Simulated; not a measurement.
DFT, PBE, plane waves, the program's default PAW files: Cs3(SeO4)2, supercell, atoms displaced (from the phase in space group 12, mp-1214772) (O8Se2Cs3), 13 atoms. Basis and mesh were picked for this test and aren't claimed converged.

- cell = 6.31, 6.31, 8.21 Å; 107.7, 107.7, 60.9°
- distance to the nearest atom = 1.54 to 3.10 Å
- task = single point
- k mesh = 4×4×4
- hamiltonian.xc = pbe
- kind of files = paw
- scf.occupations.method = fermi_dirac
- scf.occupations.width = 0.05 eV
- output.forces = true
- binding of workers (--pin) = off
- k-point pools (--kpoint-pools) = 1
- memory maximum (--max-ram) = 8GiB
- accuracy = medium (default)
- basis.precision = auto (default)
- basis.xc_grid = 2 (default)
- scf.eigensolver.kind = auto (default)
- scf.convergence.dr2_threshold = 2.6691e-07 (default)
- scf.lower_state_search = light (default)
- k-points after symmetry = 36
- bands at the start = 67
- electrons = 107
- plane waves at Γ = 5251
- cutoff (eV) = 420
- FFT grid = 45×45×60
- symmetry operations = 1

One run each.

All on 4 threads. Base settings, kept where nothing else is said: scf.mixing.algorithm = auto (default), scf.mixing.preconditioner = auto (default), scf.algorithm = auto (default) (scf.mixing.beta, scf.mixing.ndim, scf.mixing.q_tf not set). The settings tried:…
- scf.mixing.algorithm = anderson
- scf.mixing.algorithm = broyden
- scf.mixing.ndim = 4
- scf.mixing.preconditioner = none
- scf.mixing.algorithm = msr1
- scf.mixing.ndim = 16
- scf.mixing.algorithm = broyden, scf.mixing.beta = 0.1
- scf.mixing.algorithm = broyden, scf.mixing.beta = 1
- scf.mixing.algorithm = anderson, scf.mixing.ndim = 1
- scf.algorithm = direct_min
- scf.mixing.algorithm = broyden, scf.mixing.preconditioner = kerker
- scf.mixing.algorithm = anderson, scf.mixing.ndim = 16
- scf.mixing.preconditioner = ldos
- scf.mixing.algorithm = broyden, scf.mixing.preconditioner = kerker, scf.mixing.q_tf = 1.5 1/Å
- scf.mixing.preconditioner = resta
- scf.mixing.preconditioner = kerker_dos
- scf.mixing.algorithm = broyden, scf.mixing.preconditioner = none
- the base settings
- scf.mixing.algorithm = broyden, scf.mixing.preconditioner = kerker, scf.mixing.q_tf = 0.5 1/Å
- scf.mixing.algorithm = anderson, scf.mixing.ndim = 4
- scf.mixing.algorithm = broyden, scf.mixing.beta = 0.7
- scf.mixing.preconditioner = local_kerker
- scf.mixing.preconditioner = kerker
- scf.mixing.algorithm = broyden, scf.mixing.beta = 0.3

**Question.** Predict which of these converge in the fewest SCF iterations (all cycles of the run, searches included).

**Answer.** Fewest SCF iterations (all cycles of the run, searches included), with those close behind: scf.algorithm = direct_min (7); scf.mixing.preconditioner = local_kerker (10). Most among those that reach the base run's result: scf.mixing.algorithm = anderson, scf.mixing.ndim = 1 (48). All converged.

```tsv
setting	SCF iterations (all cycles of the run, searches included)	applications of H to a band	end
scf.algorithm = direct_min	7	147637	converged
scf.mixing.preconditioner = local_kerker	10	46843	converged
scf.mixing.preconditioner = none	11	49964	converged
scf.mixing.preconditioner = resta	11	49964	converged
scf.mixing.algorithm = broyden, scf.mixing.preconditioner = none	11	51480	converged
scf.mixing.algorithm = broyden, scf.mixing.preconditioner = kerker, scf.mixing.q_tf = 0.5 1/Å	11	50377	converged
scf.mixing.algorithm = broyden, scf.mixing.preconditioner = kerker, scf.mixing.q_tf = 1.5 1/Å	12	52090	converged
scf.mixing.algorithm = broyden, scf.mixing.preconditioner = kerker	14	56298	converged
scf.mixing.preconditioner = kerker	15	60186	converged
scf.mixing.preconditioner = kerker_dos	15	59470	converged
scf.mixing.algorithm = anderson, scf.mixing.ndim = 16	16	70291	converged
scf.mixing.ndim = 16	16	61015	converged
the base settings	17	64308	converged
scf.mixing.algorithm = msr1	17	64308	converged
scf.mixing.algorithm = broyden	17	74287	converged
scf.mixing.algorithm = anderson	17	74940	converged
scf.mixing.preconditioner = ldos	17	64308	converged
scf.mixing.algorithm = broyden, scf.mixing.beta = 0.7	17	62991	converged
scf.mixing.algorithm = broyden, scf.mixing.beta = 1	17	74287	converged
scf.mixing.algorithm = broyden, scf.mixing.beta = 0.3	20	65370	converged
scf.mixing.ndim = 4	21	72418	converged
scf.mixing.algorithm = broyden, scf.mixing.beta = 0.1	31	96160	converged
scf.mixing.algorithm = anderson, scf.mixing.ndim = 4	33	142270	converged
scf.mixing.algorithm = anderson, scf.mixing.ndim = 1	48	918990	converged
```

An iteration's cost differs between solvers, so these counts don't give the time.

Keys are those of the program.
